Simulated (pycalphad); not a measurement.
Source of the numbers: pycalphad with the COST 507 light-alloy database (1999); pressure 1 atm. No gas phase is included, though pure Zn would boil below 1450 K. The database dates from 1999; later assessments differ in places, in temperatures and in the compounds included. Diffusion is slow at the low end, where real alloys seldom reach equilibrium.

How does the equilibrium phase assembly of Al-78.37Zn (wt.%) change on cooling from 1450 K to 370 K?


```tsv
T (K)	phases above	phases below
762.9	LIQUID	FCC_A1 + LIQUID
677.3	FCC_A1 + LIQUID	FCC_A1
556.5	FCC_A1	FCC_A1 + HCP_ZN
```
Changes were sought between steps of 40 K, so a narrower field can be missed.

FCC_A1 is fcc; HCP_ZN is hcp (Zn).
